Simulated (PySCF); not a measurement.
Gas-phase reaction: 2 SnO + 4 HO₂ = 2 Sn(OH)₂ + 3 O₂

Energies from PySCF, thermal terms from the rigid-rotor harmonic-oscillator model, ideal gas at 1 bar. † marks an energy on the PBE0/def2-TZVP geometry and frequencies. MP2 freezes the core. Open shells (unrestricted): HO₂ (multiplicity 2), O₂ (multiplicity 3); the rest are closed-shell singlets. B3LYP is the form with VWN-RPA correlation. Sn: scalar-relativistic def2 core potential, no spin-orbit coupling. Sn(OH)₂: computed as isolated molecules; such fragments, hydroxides, amides, oligomers or adducts are transient or little studied in the gas. MP2 isn't extrapolated to the basis-set limit; its ΔH°(298 K) is -945.5 kJ in def2-SVP and -947.2 kJ in def2-TZVPP. The harmonic model lacks anharmonicity and excited electronic states, which grow with temperature; levels with a mode under 35 cm⁻¹ are left out. Internal rotation in Sn(OH)₂ is treated as a harmonic vibration of one conformer, which makes the entropy rough.

| level | ΔE electronic, kJ | ΔH°(298 K), kJ | ΔS°(298 K), J/K | ΔG°(1600 K), kJ |
|---|---|---|---|---|
| B3LYP/def2-TZVP† | -853 | -851 | -174 | -615 |
| MP2/def2-SVP† | -947 | -945 | -174 | -709 |
| PBE/def2-TZVP† | -822 | -821 | -174 | -584 |
| PBE0/def2-SVP† | -888 | -887 | -174 | -650 |
| LDA/def2-TZVP† | -869 | -868 | -174 | -631 |
ΔH° is lowest at MP2/def2-SVP† and highest at PBE/def2-TZVP†. No reference value is set beside these.
